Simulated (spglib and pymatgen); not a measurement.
# Nb₂Co₃Si in P6₃/mmc

Space group P6₃/mmc (No. 194); a = b = 4.832 Å, c = 7.513 Å, α = β = 90.00°, γ = 120.00°

| atom | site | symmetry | x | y | z |
|---|---|---|---|---|---|
| Nb | 4f | 3m. | 0.3333 | 0.6667 | 0.0602 |
| Co | 6h | mm2 | 0.3392 | 0.1696 | 0.2500 |
| Si | 2a | -3m. | 0.0000 | 0.0000 | 0.0000 |

Task: How many optical modes are there at Γ, of which symmetry, and which show in IR and Raman spectra?

Result: Point group 6/mmm, 12 atoms in the primitive cell, 36 modes. Γ = 2A1g + A2g + 2B1g + 2E1g + 3E2g + 3A2u + B1u + 3B2u + 4E1u + 3E2u. Acoustic: A2u + E1u. IR active: 2A2u + 3E1u. Raman active: 2A1g + 2E1g + 3E2g. Silent: A2g + 2B1g + B1u + 3B2u + 3E2u. (Labels as in phonopy's character tables, standard setting.)

Task: Which tensor components does the point group allow?

Result: 
- Point group: 6/mmm
- Centre of inversion: yes
- Chiral (Sohncke) group: no
- Spontaneous polarisation: forbidden
- Dielectric tensor: 2 independent; non-zero ε11, ε22, ε33
- Piezoelectric tensor: all zero
- Elastic tensor: 5 independent; non-zero C11, C12, C13, C22, C23, C33, C44, C55, C66

(Cartesian frame: a along x, b in the xy plane; Voigt indices.)

The structure is the DFT-relaxed one (GGA, GGA+U or r2SCAN) of Materials Project entry mp-10366. Analysis: spglib and pymatgen, 0.01 Å.
